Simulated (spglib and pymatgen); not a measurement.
## ScIr$_{3}$ structure problem

```cif
data_Ir3Sc
_chemical_formula_sum 'Sc1 Ir3'
_space_group_name_H-M_alt 'Pm-3m'
_space_group_IT_number 221
_space_group_name_Hall '-P 4 2 3'
_cell_length_a 3.92767
_cell_length_b 3.92767
_cell_length_c 3.92767
_cell_angle_alpha 90.000
_cell_angle_beta 90.000
_cell_angle_gamma 90.000
loop_
_atom_site_label
_atom_site_type_symbol
_atom_site_symmetry_multiplicity
_atom_site_Wyckoff_symbol
_atom_site_fract_x
_atom_site_fract_y
_atom_site_fract_z
_atom_site_occupancy
Sc1 Sc 1 a 0.00000 0.00000 0.00000 1
Ir1 Ir 3 c 0.00000 0.50000 0.50000 1
```

Question: List the strongest reflections for Cu Kα radiation (λ = 1.54184 Å).

Answer: Simulated powder pattern, Cu Kα, λ = 1.54184 Å (kinematic, ideal powder, no thermal factors, no anomalous dispersion; the 30 strongest lines at most, above 1 %, up to 2θ = 90°):

| 2θ (°) | d (Å) | I/Imax (%) | hkl |
|---|---|---|---|
| 22.64 | 3.928 | 17 | (100) |
| 32.23 | 2.777 | 15 | (110) |
| 39.75 | 2.268 | 100 | (111) |
| 46.23 | 1.964 | 49 | (200) |
| 52.07 | 1.757 | 8.2 | (210) |
| 57.47 | 1.603 | 6.2 | (211) |
| 67.44 | 1.389 | 32 | (220) |
| 72.15 | 1.309 | 4.2 | (221)+(300) |
| 76.73 | 1.242 | 2.8 | (310) |
| 81.23 | 1.184 | 39 | (311) |
| 85.68 | 1.134 | 12 | (222) |

The structure is the DFT-relaxed one (GGA, GGA+U or r2SCAN) of Materials Project entry mp-12593. (spglib and pymatgen; tolerance 0.01 Å.)
